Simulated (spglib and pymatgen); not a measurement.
## Na3Mo(OF)3 in R3

Space group R3, hexagonal axes (No. 146); a = 5.5669 Å, b = 5.5669 Å, c = 14.5062 Å, α = 90.00°, β = 90.00°, γ = 120.00°

| atom | site | symmetry | x | y | z |
|---|---|---|---|---|---|
| Na | 3a | 3. | 0.0000 | 0.0000 | 0.7740 |
| Na | 3a | 3. | 0.0000 | 0.0000 | 0.4901 |
| Na | 3a | 3. | 0.0000 | 0.0000 | 0.2724 |
| Mo | 3a | 3. | 0.0000 | 0.0000 | 0.9998 |
| O | 9b | 1 | 0.0438 | 0.3049 | 0.0502 |
| F | 9b | 1 | 0.6421 | 0.0532 | 0.2291 |

Can this crystal be polar, piezoelectric or chiral, and how many independent tensor components has it?


- Point group = 3
- Centre of inversion = no
- Chiral (Sohncke) group = yes
- Spontaneous polarisation = allowed, components z
- Dielectric tensor = 2 independent; non-zero ε11, ε22, ε33
- Piezoelectric tensor = 6 independent; non-zero d11, d12, d14, d15, d16, d21, d22, d24, d25, d26, d31, d32, d33
- Elastic tensor = 7 independent; non-zero C11, C12, C13, C14, C15, C22, C23, C24, C25, C33, C44, C46, C55, C56, C66

(Cartesian frame: a along x, b in the xy plane; Voigt indices.)

The structure is the DFT-relaxed one (GGA, GGA+U or r2SCAN) of Materials Project entry mp-18753. Worked out with spglib and pymatgen to 0.01 Å.
